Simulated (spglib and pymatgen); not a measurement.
PrPt5: a form to analyse

```
CELL_PARAMETERS angstrom
      5.40389     0.00000     0.00000
     -2.70194     4.67991     0.00000
      0.00000     0.00000     4.40081
ATOMIC_POSITIONS crystal
  Pr 0.00000 0.00000 0.00000
  Pt 0.33333 0.66667 0.00000
  Pt 0.66667 0.33333 0.00000
  Pt 0.50000 0.00000 0.50000
  Pt 0.50000 0.50000 0.50000
  Pt 0.00000 0.50000 0.50000
```

Q: Convert this structure to an XYZ file.

A: 
```xyz
6
Lattice="5.4039 0.0000 0.0000 -2.7019 4.6799 0.0000 0.0000 0.0000 4.4008" Properties=species:S:1:pos:R:3 pbc="T T T"
Pr     0.0000     0.0000     0.0000
Pt     0.0000     3.1199     0.0000
Pt     2.7019     1.5600     0.0000
Pt     2.7019     0.0000     2.2004
Pt     1.3510     2.3400     2.2004
Pt    -1.3510     2.3400     2.2004
```

The structure is the DFT-relaxed one (GGA, GGA+U or r2SCAN) of Materials Project entry mp-1037. Analysis: spglib and pymatgen, 0.01 Å.
